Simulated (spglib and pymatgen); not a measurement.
An unreduced description of a crystal follows.

```xyz
5
Lattice="2.3843 -2.3843 6.0530 0.0000 0.0000 12.1060 -4.7686 0.0000 0.0000" Properties=species:S:1:pos:R:3 pbc="T T T"
Ba    -1.5095    -0.3500     9.0226
In    -3.8938    -0.3500    11.9107
In    -1.5095    -0.3500     1.6376
In    -3.8938    -0.3500     5.8576
Zn    -1.5095    -0.3500     4.3432
```

**Question.** What is the symmetry of this crystal? Give space group, standard cell and sites.

**Answer.** Tetragonal, point group 4mm, Pearson symbol tI10; the primitive cell holds 5 atoms. Sites, in one of the equivalent choices of origin:

Space group I4mm (No. 107); a = b = 4.769 Å, c = 12.106 Å, α = β = γ = 90.00°

| atom | site | symmetry | x | y | z |
|---|---|---|---|---|---|
| Ba | 2a | 4mm | 0.0000 | 0.0000 | 0.0039 |
| Zn | 2a | 4mm | 0.0000 | 0.0000 | 0.6173 |
| In | 4b | 2mm. | 0.0000 | 0.5000 | 0.2425 |
| In | 2a | 4mm | 0.0000 | 0.0000 | 0.3939 |

Structure: Materials Project mp-1227349, relaxed with DFT. Analysis: spglib and pymatgen, 0.01 Å.
